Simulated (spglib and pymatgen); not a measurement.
**CsInI₃ in Fm-3m**

Space group Fm-3m (No. 225); a = 12.4608 Å, b = 12.4608 Å, c = 12.4608 Å, α = 90.00°, β = 90.00°, γ = 90.00°

```
atom  site  symmetry       x       y       z
----  ----  --------  ------  ------  ------
Cs      8c      -43m  0.2500  0.2500  0.2500
In      4b      m-3m  0.5000  0.5000  0.5000
In      4a      m-3m  0.0000  0.0000  0.0000
I      24e      4m.m  0.0000  0.0000  0.2398
```

Question: Do the factor-group analysis of the Γ-point phonons.

Answer: Point group m-3m, 10 atoms in the primitive cell, 30 modes. Γ = A1g + Eg + T1g + 2T2g + 5T1u + T2u. Acoustic: T1u. IR active: 4T1u. Raman active: A1g + Eg + 2T2g. Silent: T1g + T2u. (Labels as in phonopy's character tables, standard setting.)

Structure: Materials Project mp-1112643, relaxed with DFT. Analysis: spglib and pymatgen, 0.01 Å.
